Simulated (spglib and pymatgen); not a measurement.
**SbHO₃ structure problem**

SbHO$_{3}$: orthorhombic, a = 9.9260 Å, b = 10.6229 Å, c = 10.6054 Å, α = 90.00°, β = 90.00°, γ = 90.00°.

Q: Give the spacings of the planes (1 -1 1) and (031) and the angle between them.

A: d(1 -1 1) = 5.987 Å, d(031) = 3.359 Å, angle between normals 110.8°; both lie in the zone [-4 -1 3].

Q: Give the spacings of the planes (213) and (2 1 -2) and the angle between them.

A: d(213) = 2.779 Å, d(2 1 -2) = 3.429 Å, angle between normals 92.1°; both lie in the zone [-1 2 0].

Q: Compute d for (2 -1 3) and (013) and their interplanar angle.

A: d(2 -1 3) = 2.779 Å, d(013) = 3.354 Å, angle between normals 48.4°; both lie in the zone [-3 -3 1].

Structure: Materials Project mp-626218, relaxed with DFT. (spglib and pymatgen; tolerance 0.01 Å.)
